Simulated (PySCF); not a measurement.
Gas-phase reaction: AlH₂Cl + O → AlCl + H₂O

Method: PySCF energies plus ideal-gas RRHO corrections (1 bar). † marks an energy on the PBE0/def2-TZVP geometry and frequencies; other levels use their own. CCSD(T) freezes the core. 6-31G* has spherical d functions here. Open shells (unrestricted): O (multiplicity 3); the rest are closed-shell singlets. Spin-orbit splitting is ignored; it lowers the true energy and changes the entropy of O. AlH₂Cl: computed as isolated molecules; such fragments, hydroxides, amides, oligomers or adducts are transient or little studied in the gas. CCSD(T) isn't extrapolated to the basis-set limit.

```tsv
level	ΔH°(298 K), kJ
CCSD(T)/def2-TZVPP†	-403
HF/6-31G*	-156
M06-2X/def2-TZVP†	-425
PBE/def2-SVP	…
PBE0/def2-SVP†	…
```

Q: Complete the blanks.

A: 
- PBE/def2-SVP, ΔH°(298 K), kJ: -424
- PBE0/def2-SVP†, ΔH°(298 K), kJ: -387
